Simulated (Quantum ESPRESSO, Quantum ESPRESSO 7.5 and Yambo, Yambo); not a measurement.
# Beyond one shot: CdIBr (1T monolayer (Janus))

Aim: iterate the self-energy on CdIBr (1T monolayer (Janus)) and follow the gap from cycle to cycle.

Main program and level: Quantum ESPRESSO 7.5 and Yambo 5.3.0; PBE and many-body steps on it, plane waves.

Most raw output is cut from this account.

### Step 1. Set-up

The cell holds 3 atoms: 1 Cd, 1 Br and 1 I. Its edges and angles: a = 4.208 Å, b = 4.208 Å, c = 16.000 Å, α = 90.0°, β = 90.0°, γ = 120.0°. Vacuum lies along c.

The structure was relaxed with PBE. The runs that relaxed it are not among those shown. Spin-orbit coupling is left out unless a step names it.

### Step 2. Empty states on the mesh, 6×6×1 mesh, 80 bands

This step: Quantum ESPRESSO 7.5; DFT, PBE, plane waves, norm-conserving pseudopotentials.

The sums over transitions need many empty states on a uniform mesh; this step solves for them.

pw.in reads:

```
&control
  calculation = 'nscf'
  prefix = 'x'
  outdir = 'o'
  pseudo_dir = 'pseudo'
/
&system
  ibrav = 0
  nat = 3
  ntyp = 3
  ecutwfc = 94.0
  nbnd = 80
  force_symmorphic = .true.
/
&electrons
  conv_thr = 1e-9
  electron_maxstep = 80
  diago_full_acc = .true.
  diago_thr_init = 5e-6
/
ATOMIC_SPECIES
  Cd 112.41 Cd.upf
  Br 79.904 Br.upf
  I 126.9 I.upf
CELL_PARAMETERS angstrom
  4.2076190603 -0.0000000001 0.0000000000
  -2.1038095301 3.6439049957 0.0000000000
  0.0000000000 0.0000000000 16.0000000000
ATOMIC_POSITIONS crystal
  Cd 0.0000000000 0.0000000000 0.5051940859
  Br 0.3333333333 0.6666666667 0.5996401710
  I 0.6666666667 0.3333333333 0.3951657431
K_POINTS automatic
  6 6 1 0 0 0
```

Started as:

```console
OMP_NUM_THREADS=1 mpirun -n 4 pw.x -nk 4 -in pw.in > pw.out
```

Run time: 53 s. Hardware: 4 MPI ranks of Arm Neoverse V1, shared host; peak memory 1.2 GiB.

Numbers from this step:

* gap: 2.552 eV
* k of the valence top: 0, 0, 0
* k of the conduction bottom: 0, 0, 0
* least direct gap: 2.552 eV
* k points computed: 7
* lowest point of the top converged band, above the valence top: 21.38 eV

On this mesh the gap is 2.552 eV.

The density comes from a self-consistent run that is not shown.

### Step 3. Conversion and set-up

This step: Yambo 5.3.0; conversion and set-up on PBE, plane waves, norm-conserving pseudopotentials.

The states are converted to the many-body program's format and the q mesh is built.

Started as:

```console
(cd o/x.save; p2y > p2y.log; mv SAVE ../..); yambo > setup.log
```

### Step 4. G0W0

G0W0 replaces the xc potential by the self-energy, built once from these orbitals. Only a window of levels is corrected, while the sums run over the empty bands that the input names.

This step: G0W0 on PBE, plane waves, norm-conserving pseudopotentials.

gw1.in reads:

```
HF_and_locXC
gw0
dyson
ppa
em1d
rim_cut
rim_w
RandQpts= 3000000
RandGvec= 100 RL
CUTGeo= "slab z"
RandGvecW= 9 RL
EXXRLvcs= 94 Ry
VXCRLvcs= 376 Ry
Chimod= "HARTREE"
% BndsRnXp
 1 | 80 |
%
NGsBlkXp= 5 Ry
% LongDrXp
 1 | 1 | 0 |
%
% GbndRnge
 1 | 80 |
%
DysSolver= "n"
ExtendOut
PPAPntXp= 27.21138 eV
% QPkrange
 1 | 7 | 22 | 36 |
%
```

Started as:

```console
OMP_NUM_THREADS=1 mpirun -n 4 yambo -F gw1.in -J gw1 -C gw1 > gw1.log
```

Numbers from this step:

| Quantity | Value |
| --- | --- |
| G0W0 gap on the mesh | 4.485 eV |
| starting gap on the mesh | 2.552 eV |
| k of the valence top | 0, 0, 0 |
| k of the conduction bottom | 0, 0, 0 |
| least direct G0W0 gap on the computed points | 4.485 eV |
| Z at the valence top | 0.8073 |
| Z at the conduction bottom | 0.8364 |

The gap on the mesh goes from 2.55 eV to 4.49 eV, a correction of +1.93 eV.

### Step 5. evGW0, cycle 1

This step: evGW0 on PBE, plane waves, norm-conserving pseudopotentials.

gw2.in, as its differences from gw1.in of step 4:

```diff
@@ -30 +30,2 @@
 %
+GfnQPdb= "E < ./gw1/ndb.QP"
```

Started as:

```console
OMP_NUM_THREADS=1 mpirun -n 4 yambo -F gw2.in -J gw2,gw1_W -C gw2 > gw2.log
```

Numbers from this step:

| Property | Result |
| --- | --- |
| quasiparticle gap on the mesh | 4.741 eV |
| gap of the density functional on the mesh | 2.552 eV |
| k of the valence top | 0, 0, 0 |
| k of the conduction bottom | 0, 0, 0 |
| least direct quasiparticle gap on the computed points | 4.741 eV |
| Z at the valence top | 0.8163 |
| Z at the conduction bottom | 0.8610 |

Against G0W0 in Yambo (6×6×1 mesh, 80 bands, screening to 68 eV, Godby-Needs plasmon pole), the gap moves by +0.256 eV.

The program's own table gives 5.010 eV, which is too large where the input levels are shifted: this version takes Σc at the unshifted level E₀, yet steps from the shifted one. The value above is the Newton step from E₀, E₀ + Z(Σc + Σx − Vxc), rebuilt from the printed columns.

### Step 6. evGW0, cycle 2

The corrected levels of the last cycle go back in.

gw3.in, as its differences from gw2.in of step 5:

```diff
@@ -30,2 +30,2 @@
 %
-GfnQPdb= "E < ./gw1/ndb.QP"
+GfnQPdb= "E < ./gw2_fix/ndb.QP"
```

Started as:

```console
OMP_NUM_THREADS=1 mpirun -n 4 yambo -F gw3.in -J gw3,gw1_W -C gw3 > gw3.log
```

Numbers from this step:

```
quasiparticle gap on the mesh                         : 4.773 eV
gap of the density functional on the mesh             : 2.552 eV
k of the valence top                                  : 0, 0, 0
k of the conduction bottom                            : 0, 0, 0
least direct quasiparticle gap on the computed points : 4.773 eV
```

Against the cycle before, the gap moves by +0.032 eV.

The program's own table gives 5.071 eV, which is too large where the input levels are shifted: this version takes Σc at the unshifted level E₀, yet steps from the shifted one. The value above is the Newton step from E₀, E₀ + Z(Σc + Σx − Vxc), rebuilt from the printed columns.

### Step 7. Side by side

| run | mesh | bands | screening cutoff (eV) | DFT gap (eV) | gap on the mesh (eV) | direct (eV) |
| --- | --- | --- | --- | --- | --- | --- |
| G0W0 | 6×6×1 | 80 | 68 | 2.552 | 4.485 | 4.485 |
| evGW0, cycle 1 | 6×6×1 | 80 | 68 | 2.552 | 4.741 | 4.741 |
| evGW0, cycle 2 | 6×6×1 | 80 | 68 | 2.552 | 4.773 | 4.773 |

### Step 8. Summary of results

| Property | Result |
| --- | --- |
| G0W0 | 4.485 eV |
| evGW0, cycle 1 | 4.741 eV |
| evGW0, cycle 2 | 4.773 eV |
| known limits | not at the basis limit; no spin-orbit coupling |

evGW0 ends at 4.77 eV, +0.29 eV from G0W0, after 2 cycles; the last moved the gap by 0.032 eV, so the loop had not settled. Bands and cutoff are finite, so the gap is not at the basis limit. The miss can reach some tenths of an eV and take either sign; the mesh is an error of its own. The many-body steps are scalar-relativistic: spin-orbit coupling is not in them.

[Paths, hosts, dates, memory and timing lines, banners, echoed tables and standing remarks are left out of the program output.]

[Logs are printed without paths, hosts, clocks, repeated set-up lines and the standing remarks that a program may print on its own settings, such as how far it seeks lower states.]

[Runs of the session that timed out or met a known fault of the program may be left out.]

[Hosts, paths, dates, database ids (printed as entryN), source tags and the programs' standing remarks are cut or masked in the printed files.]
